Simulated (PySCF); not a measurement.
Gas-phase reaction: 2 InH3 + 2 C3H7 (i-propyl) ⇌ 2 In(CH3)3 + H2

Energies from PySCF, thermal terms from the rigid-rotor harmonic-oscillator model, ideal gas at 1 bar. † marks an energy on the PBE0/def2-TZVP geometry and frequencies; other levels use their own. MP2 and CCSD(T) freeze the core. Open shells (unrestricted): C3H7 (i-propyl) (multiplicity 2); the rest are closed-shell singlets. In: scalar-relativistic def2 core potential, no spin-orbit coupling. InH3: computed as isolated molecules; such fragments, hydroxides, amides, oligomers or adducts are transient or little studied in the gas. MP2 isn't extrapolated to the basis-set limit. CCSD(T) isn't extrapolated to the basis-set limit.

| level | ΔH°(298 K), kJ |
|---|---|
| CCSD(T)/def2-SVP† | ___ |
| MP2/def2-TZVPP† | ___ |
| PBE/def2-SVP | -340 |
| PBE/def2-TZVP† | -385 |
| ωB97X-V/def2-TZVP† | -386 |

**Question.** What belongs in the gaps?

**Answer.** 
- CCSD(T)/def2-SVP†, ΔH°(298 K), kJ: -339
- MP2/def2-TZVPP†, ΔH°(298 K), kJ: -487
